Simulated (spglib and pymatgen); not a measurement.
Simulated powder pattern, Cu Kα1, λ = 1.54056 Å (kinematic, ideal powder, no thermal factors, no anomalous dispersion; the 14 strongest lines at most, above 1 %, up to 2θ = 90°):

```tsv
2θ (°)	I/Imax (%)
27.07	3.3
35.42	26
41.27	100
41.68	22
47.46	1.7
55.82	13
58.65	1.4
63.60	17
64.98	1.3
74.95	2.5
75.79	15
78.68	13
78.95	17
89.63	3.2
```

Question: To which candidate does the pattern belong?
A) ZrZn3, P6₃/mmc (No. 194), a = b = 5.8474 Å, c = 4.3307 Å, α = β = 90.00°, γ = 120.00°
B) ZrGe2, Cmcm (No. 63), a = 3.8114 Å, b = 15.2274 Å, c = 3.7743 Å, α = β = γ = 90.00°
C) ZrZn, Pm-3m (No. 221), a = b = c = 3.3233 Å, α = β = γ = 90.00°
D) ZrN, Fm-3m (No. 225), a = b = c = 4.5885 Å, α = β = γ = 90.00°

Answer: A, ZrZn3, P6₃/mmc (No. 194), a = b = 5.8474 Å, c = 4.3307 Å, α = β = 90.00°, γ = 120.00°

Other candidates: ZrZn, DFT-relaxed, Materials Project mp-570276; ZrGe2, DFT-relaxed, Materials Project mp-2430; ZrN, DFT-relaxed, Materials Project mp-1352.

Structure: Materials Project mp-864889, relaxed with DFT. By spglib and pymatgen, symprec 0.01 Å.
